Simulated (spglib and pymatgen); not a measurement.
**LaWClO4: a form to analyse**

This cell was written in a non-standard basis with a shifted origin.

```yaml
crystal:
  lattice:
    - [-19.54150, 0.00000, -3.93963]
    - [0.00000, 6.05769, 0.00000]
    - [19.54150, 0.00000, 0.00000]
  atoms:
    - { symbol: Cl, position: [0.27775, 0.32092, 0.93509] }
    - { symbol: Cl, position: [0.77775, 0.82092, 0.91077] }
    - { symbol: Cl, position: [0.78285, 0.82092, 0.41587] }
    - { symbol: Cl, position: [0.28285, 0.32092, 0.44019] }
    - { symbol: La, position: [0.28588, 0.82092, 0.03393] }
    - { symbol: La, position: [0.27472, 0.82092, 0.52277] }
    - { symbol: La, position: [0.77472, 0.32092, 0.31703] }
    - { symbol: La, position: [0.78588, 0.32092, 0.82819] }
    - { symbol: O, position: [0.27645, 0.82092, 0.65026] }
    - { symbol: O, position: [0.77546, 0.05130, 0.05440] }
    - { symbol: O, position: [0.79566, 0.82092, 0.76607] }
    - { symbol: O, position: [0.77645, 0.32092, 0.19300] }
    - { symbol: O, position: [0.29566, 0.32092, 0.11561] }
    - { symbol: O, position: [0.76494, 0.82092, 0.23535] }
    - { symbol: O, position: [0.27546, 0.55130, 0.78688] }
    - { symbol: O, position: [0.28514, 0.55130, 0.29656] }
    - { symbol: O, position: [0.78415, 0.32092, 0.70070] }
    - { symbol: O, position: [0.28415, 0.82092, 0.15796] }
    - { symbol: O, position: [0.28514, 0.09054, 0.29656] }
    - { symbol: O, position: [0.78514, 0.59054, 0.56408] }
    - { symbol: O, position: [0.77546, 0.59054, 0.05440] }
    - { symbol: O, position: [0.26494, 0.32092, 0.58489] }
    - { symbol: O, position: [0.78514, 0.05130, 0.56408] }
    - { symbol: O, position: [0.27546, 0.09054, 0.78688] }
    - { symbol: W, position: [0.23915, 0.82092, 0.70487] }
    - { symbol: W, position: [0.32145, 0.82092, 0.28717] }
    - { symbol: W, position: [0.82145, 0.32092, 0.64609] }
    - { symbol: W, position: [0.73915, 0.32092, 0.06379] }
```

Problem. Find the space group, the conventional cell and the occupied Wyckoff positions.

Solution. Orthorhombic, point group mmm, Pearson symbol oP28; the primitive cell holds 28 atoms. Sites, in one of the equivalent choices of origin:

Space group Pnma (No. 62); a = 19.5415 Å, b = 6.0577 Å, c = 3.9396 Å, α = β = γ = 90.00°

```tsv
atom	site	symmetry	x	y	z
La	4c	.m.	0.1029	0.2500	0.7444
W	4c	.m.	0.1795	0.7500	0.2088
Cl	4c	.m.	0.4878	0.2500	0.2526
O	8d	1	0.1338	0.0196	0.2452
O	4c	.m.	0.2286	0.2500	0.7461
O	4c	.m.	0.3252	0.2500	0.2346
```

The structure is the DFT-relaxed one (GGA, GGA+U or r2SCAN) of Materials Project entry mp-558773. Analysis: spglib and pymatgen, 0.01 Å.
